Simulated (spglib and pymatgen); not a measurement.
Space group P-1 (No. 2); a = 5.323 Å, b = 6.854 Å, c = 9.851 Å, α = 99.24°, β = 98.54°, γ = 112.29°

| atom | site | symmetry | x | y | z |
|---|---|---|---|---|---|
| Tl | 2i | 1 | 0.1772 | 0.8080 | 0.0446 |
| Tl | 2i | 1 | 0.8865 | 0.0762 | 0.3232 |
| Tl | 2i | 1 | 0.5951 | 0.4686 | 0.3165 |
| C | 2i | 1 | 0.2394 | 0.7791 | 0.3554 |
| C | 1e | -1 | 0.5000 | 0.5000 | 0.0000 |
| N | 2i | 1 | 0.4108 | 0.7569 | 0.2901 |
| N | 2i | 1 | 0.7187 | 0.5102 | 0.0705 |
| N | 2i | 1 | 0.0580 | 0.8012 | 0.4130 |

Q: Describe the stacking of atomic layers parallel to (100) and the surface mesh of an ideal cut.

A: Surface mesh 6.854 Å × 9.851 Å, angle 99.2°, area 66.64 Å². The stacking repeats (up to a lateral shift) every 4.794 Å. Layers (atoms within 0.1 Å grouped), per mesh:

```csv
layer,height (Å),atoms,gap to next (Å)
1,0.00,N,0.20
2,0.20,C,0.30
3,0.50,Tl,0.31
4,0.80,Tl,0.27
5,1.07,N,0.56
6,1.63,N,0.27
7,1.89,Tl,0.31
8,2.20,Tl,0.30
9,2.50,C,0.20
10,2.70,N,0.61
11,3.30,Tl N,0.44
12,3.75,C,0.44
13,4.19,N Tl,0.61
```

Structure: Materials Project mp-570443, relaxed with DFT. (spglib and pymatgen; tolerance 0.01 Å.)
